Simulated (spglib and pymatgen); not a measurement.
## YSb(PbO₃)₂: one structure

```cif
data_O12Pb4Sb2Y2
_chemical_formula_sum 'Y2 Sb2 Pb4 O12'
_space_group_name_H-M_alt 'C2/m'
_space_group_IT_number 12
_space_group_name_Hall '-C 2y'
_cell_length_a 10.17761
_cell_length_b 5.91171
_cell_length_c 6.00630
_cell_angle_alpha 90.000
_cell_angle_beta 125.124
_cell_angle_gamma 90.000
loop_
_space_group_symop_operation_xyz
  'x, y, z'
  '-x, -y, -z'
  '-x, y, -z'
  'x, -y, z'
  'x+1/2, y+1/2, z'
  '-x+1/2, -y+1/2, -z'
  '-x+1/2, y+1/2, -z'
  'x+1/2, -y+1/2, z'
loop_
_atom_site_label
_atom_site_type_symbol
_atom_site_symmetry_multiplicity
_atom_site_Wyckoff_symbol
_atom_site_fract_x
_atom_site_fract_y
_atom_site_fract_z
_atom_site_occupancy
Y1 Y 2 a 0.00000 0.00000 0.00000 1
Sb1 Sb 2 d 0.00000 0.50000 0.50000 1
Pb1 Pb 4 i 0.24598 0.00000 0.72718 1
O1 O 8 j 0.04633 0.25969 0.31494 1
O2 O 4 i 0.26607 0.00000 0.19106 1
```

Task: With the formal charges Y +3, Sb +5, Pb +2, O -2, give the electrostatic site potentials and the Ewald energy per formula unit.

Result: Ewald energy -350.61 eV per YSb(PbO3)2 (-33829 kJ/mol). Potentials: Y (2a) -32.20 V, Sb (2d) -51.25 V, Pb (4i) -19.33 V, O (8j) 22.66 V, O (4i) 22.46 V (zero of potential: the cell average). This is the point-charge term alone, without repulsion, polarisation or covalency.

Structure: Materials Project mp-1078392, relaxed with DFT. Worked out with spglib and pymatgen to 0.01 Å.
